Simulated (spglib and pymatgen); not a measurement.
# TmCuPbSe3 in Cmc2₁

Space group Cmc2₁ (No. 36); a = 4.0470 Å, b = 13.5946 Å, c = 10.5478 Å, α = 90.00°, β = 90.00°, γ = 90.00°

```json
[
 {"atom": "Tm", "site": "4a", "symmetry": "m..", "x": "0.0000", "y": "0.4992", "z": "0.0026"},
 {"atom": "Cu", "site": "4a", "symmetry": "m..", "x": "0.0000", "y": "0.0339", "z": "0.2548"},
 {"atom": "Pb", "site": "4a", "symmetry": "m..", "x": "0.0000", "y": "0.7428", "z": "0.2434"},
 {"atom": "Se", "site": "4a", "symmetry": "m..", "x": "0.0000", "y": "0.1413", "z": "0.0682"},
 {"atom": "Se", "site": "4a", "symmetry": "m..", "x": "0.0000", "y": "0.1417", "z": "0.4432"},
 {"atom": "Se", "site": "4a", "symmetry": "m..", "x": "0.0000", "y": "0.4236", "z": "0.2530"}
]
```

Q: List all atoms of the conventional cell.

A: 24 atoms, in fractional coordinates:

```tsv
atom	x	y	z
Tm	0.0000	0.4992	0.0026
Tm	0.0000	0.5008	0.5026
Tm	0.5000	0.0008	0.5026
Tm	0.5000	0.9992	0.0026
Cu	0.0000	0.0339	0.2548
Cu	0.0000	0.9661	0.7548
Cu	0.5000	0.4661	0.7548
Cu	0.5000	0.5339	0.2548
Pb	0.0000	0.2572	0.7434
Pb	0.0000	0.7428	0.2434
Pb	0.5000	0.2428	0.2434
Pb	0.5000	0.7572	0.7434
Se	0.0000	0.1413	0.0682
Se	0.0000	0.8587	0.5682
Se	0.5000	0.3587	0.5682
Se	0.5000	0.6413	0.0682
Se	0.0000	0.1417	0.4432
Se	0.0000	0.8583	0.9432
Se	0.5000	0.3583	0.9432
Se	0.5000	0.6417	0.4432
Se	0.0000	0.4236	0.2530
Se	0.0000	0.5764	0.7530
Se	0.5000	0.0764	0.7530
Se	0.5000	0.9236	0.2530
```

The structure is the DFT-relaxed one (GGA, GGA+U or r2SCAN) of Materials Project entry mp-865269. (spglib and pymatgen; tolerance 0.01 Å.)
